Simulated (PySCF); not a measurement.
C4H6O3, SMILES CC(=O)CC(=O)O, GFN2-xTB optimised geometry.

```
13

C      1.22    -0.76     1.33
C      0.62    -1.09     0.00
O      1.25    -1.32    -1.00
C     -0.91    -1.09     0.00
C     -1.38     0.35     0.00
O     -1.20     1.13     0.89
O     -2.02     0.66    -1.13
H      2.30    -0.60     1.23
H      1.04    -1.58     2.02
H      0.74     0.13     1.73
H     -1.28    -1.59    -0.89
H     -1.27    -1.57     0.91
H     -2.30     1.59    -1.13
```

Density from B3LYP/def2-TZVP (PySCF) at that geometry.

Minimum of the electron density along straight lines between bonded atoms, close to the bond critical point (lines longer than 1.1 times the sum of covalent radii, or with two minima, are not listed):

| bond | length / Å | ρ at the minimum / e bohr⁻³ | ∇²ρ there / e bohr⁻⁵ | position (fraction from the first atom) |
|---|---|---|---|---|
| C1–C2 | 1.497 | 0.268 | -0.72 | 0.48 |
| C2–O3 | 1.200 | 0.432 | -0.04 | 0.34 |
| C2–C4 | 1.531 | 0.250 | … | 0.50 |
| C4–C5 | 1.511 | 0.259 | -0.68 | 0.47 |
| C5–O6 | 1.202 | 0.437 | -0.28 | 0.34 |
| C5–O7 | 1.331 | 0.318 | -0.68 | 0.34 |
| C1–H8 | 1.086 | 0.283 | -0.98 | 0.64 |
| C1–H9 | 1.088 | 0.277 | -0.94 | 0.64 |
| C1–H10 | 1.089 | 0.281 | -0.97 | 0.65 |
| C4–H11 | 1.089 | 0.285 | -1.00 | 0.65 |
| C4–H12 | 1.089 | 0.280 | -0.97 | 0.64 |
| O7–H13 | 0.971 | 0.351 | -2.40 | 0.81 |

Fill in the missing entries.


- C2–C4, ∇²ρ there / e bohr⁻⁵: -0.63
